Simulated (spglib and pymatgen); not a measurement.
A powder of YbAgO2 is trigonal.

Simulated powder pattern, Cu Kα, λ = 1.54184 Å (kinematic, ideal powder, no thermal factors, no anomalous dispersion; the 18 strongest lines at most, above 1 %, up to 2θ = 90°):

```
2θ (°)  I/Imax (%)
------  ----------
14.29           13
28.80           32
30.97          100
35.29           54
38.25          5.9
49.36           29
52.15           27
58.16           19
59.66          4.7
60.67           25
61.90           14
64.55          9.7
74.65          8.3
78.60          5.5
81.89          6.8
83.18           11
85.15           11
87.52          8.8
```

Q: Assign Miller indices and find the cell.

A: Centring R, a = b = 3.5075 Å, c = 18.5987 Å, α = β = 90.00°, γ = 120.00°. Lines: 14.29° (0003), 28.80° (0006), 30.97° (0 1 -1 2), 35.29° (1 0 -1 4), 38.25° (0 1 -1 5), 49.36° (0 1 -1 8), 52.15° (1 1 -2 0), 58.16° (1 0 -1 10), 59.66° (0 0 0 12), 60.67° (1 1 -2 6), 61.90° (2 0 -2 2), 64.55° (0 2 -2 4), 74.65° (2 0 -2 8), 78.60° (0 1 -1 14), 81.89° (0 2 -2 10), 83.18° (1 1 -2 12), 85.15° (1 2 -3 2), 87.52° (2 1 -3 4). The structure behind the pattern has space group R-3m, hexagonal axes (No. 166); the lines alone need not fix it.

The structure is the DFT-relaxed one (GGA, GGA+U or r2SCAN) of Materials Project entry mp-13166. (spglib and pymatgen; tolerance 0.01 Å.)
